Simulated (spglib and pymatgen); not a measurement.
**CsAu(IO3)4 in C2**

Space group C2 (No. 5); a = 14.165 Å, b = 5.878 Å, c = 8.689 Å, α = γ = 90.00°, β = 109.03°

| atom | site | symmetry | x | y | z |
|---|---|---|---|---|---|
| Cs | 2a | 2 | 0.0000 | 0.9588 | 0.0000 |
| Au | 2b | 2 | 0.5000 | 0.2642 | 0.5000 |
| I | 4c | 1 | 0.3198 | 0.0343 | 0.1693 |
| I | 4c | 1 | 0.1512 | 0.4750 | 0.3492 |
| O | 4c | 1 | 0.4034 | 0.2848 | 0.2722 |
| O | 4c | 1 | 0.2069 | 0.1249 | 0.2079 |
| O | 4c | 1 | 0.2015 | 0.6557 | 0.0322 |
| O | 4c | 1 | 0.0311 | 0.4072 | 0.2021 |
| O | 4c | 1 | 0.1499 | 0.3155 | 0.5279 |
| O | 4c | 1 | 0.3823 | 0.2693 | 0.5853 |

Problem. Expand the sites to the full conventional cell.

Solution. 36 atoms, in fractional coordinates:

```tsv
atom	x	y	z
Cs	0.0000	0.9588	0.0000
Cs	0.5000	0.4588	0.0000
Au	0.0000	0.7642	0.5000
Au	0.5000	0.2642	0.5000
I	0.1802	0.5343	0.8307
I	0.3198	0.0343	0.1693
I	0.6802	0.0343	0.8307
I	0.8198	0.5343	0.1693
I	0.1512	0.4750	0.3492
I	0.3488	0.9750	0.6508
I	0.6512	0.9750	0.3492
I	0.8488	0.4750	0.6508
O	0.0966	0.7848	0.7278
O	0.4034	0.2848	0.2722
O	0.5966	0.2848	0.7278
O	0.9034	0.7848	0.2722
O	0.2069	0.1250	0.2079
O	0.2931	0.6250	0.7921
O	0.7069	0.6250	0.2079
O	0.7931	0.1250	0.7921
O	0.2015	0.6557	0.0322
O	0.2985	0.1557	0.9678
O	0.7015	0.1557	0.0322
O	0.7985	0.6557	0.9678
O	0.0311	0.4072	0.2021
O	0.4689	0.9072	0.7979
O	0.5311	0.9072	0.2021
O	0.9689	0.4072	0.7979
O	0.1499	0.3155	0.5279
O	0.3501	0.8155	0.4721
O	0.6499	0.8155	0.5279
O	0.8501	0.3155	0.4721
O	0.1177	0.7693	0.4147
O	0.3823	0.2693	0.5853
O	0.6177	0.2693	0.4147
O	0.8823	0.7693	0.5853
```

Structure: Materials Project mp-1105854, relaxed with DFT. Worked out with spglib and pymatgen to 0.01 Å.
